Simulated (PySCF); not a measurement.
Gas-phase reaction: SnCl₃ + SnH₂ = 2 SnHCl + Cl

Computed with PySCF (xtb for GFN2) and rigid-rotor harmonic-oscillator thermochemistry at 1 bar. † marks an energy on the PBE0/def2-TZVP geometry and frequencies; other levels use their own. MP2 freezes the core. Open shells (unrestricted): SnCl₃ (multiplicity 2), Cl (multiplicity 2); the rest are closed-shell singlets. GFN2 has no spin-polarisation term. Spin-orbit splitting is ignored; it lowers the true energy and changes the entropy of Cl. Sn: scalar-relativistic def2 core potential, no spin-orbit coupling. SnCl₃, SnH₂, SnHCl: computed as isolated molecules; such fragments, hydroxides, amides, oligomers or adducts are transient or little studied in the gas. MP2 isn't extrapolated to the basis-set limit.

PBE0/def2-TZVP gives ΔH°(298 K) = 198 kJ.

### Question
What do MP2/def2-SVP†, GFN2-xTB, HF/def2-TZVP† give?

### Answer
MP2/def2-SVP†: 195 kJ; GFN2-xTB: 144 kJ; HF/def2-TZVP†: 136 kJ. For scale, ΔH°(298 K) is 198 kJ at this level, 199 kJ at ωB97M-V/def2-TZVP†, and runs from 136 to 249 kJ over the 17 levels computed († marks an energy on the PBE0/def2-TZVP geometry).
